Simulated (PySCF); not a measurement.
Gas-phase reaction: 2 GeCl3 + 2 GeH4 = 2 GeHCl3 + Ge2H6

Energies from PySCF, thermal terms from the rigid-rotor harmonic-oscillator model, ideal gas at 1 bar. † marks an energy on the PBE0/def2-TZVP geometry and frequencies; other levels use their own. CCSD(T) freezes the core. 6-31G* has spherical d functions here. Open shells (unrestricted): GeCl3 (multiplicity 2); the rest are closed-shell singlets. B3LYP is the form with VWN-RPA correlation. Ge: all electrons, no relativistic terms. GeCl3: computed as isolated molecules; such fragments, hydroxides, amides, oligomers or adducts are transient or little studied in the gas. CCSD(T) isn't extrapolated to the basis-set limit. The harmonic model lacks anharmonicity and excited electronic states, which grow with temperature; levels with a mode under 35 cm⁻¹ are left out. Internal rotation in Ge2H6 is treated as a harmonic vibration of one conformer, which makes the entropy rough.

ΔH° and ΔS° at 298 K: B3LYP/def2-TZVP† -208 kJ, -148 J/K; CCSD(T)/def2-SVP† -255 kJ, -148 J/K; HF/6-31G* -197 kJ, -148 J/K; r2SCAN/def2-TZVP† -229 kJ, -148 J/K.

Question: With the heat capacities included, give log10 K (1 bar) at 500, 800, 1600, 2000, 2500 K from B3LYP/def2-TZVP†, CCSD(T)/def2-SVP†, HF/6-31G*, r2SCAN/def2-TZVP†.

Answer: 
```csv
T (K),B3LYP/def2-TZVP†,CCSD(T)/def2-SVP†,HF/6-31G*,r2SCAN/def2-TZVP†
500,14.0,19.0,12.9,16.3
800,6.1,9.2,5.4,7.5
1600,-0.3,1.2,-0.7,0.4
2000,-1.5,-0.3,-1.8,-1.0
2500,-2.4,-1.4,-2.7,-2.0
```
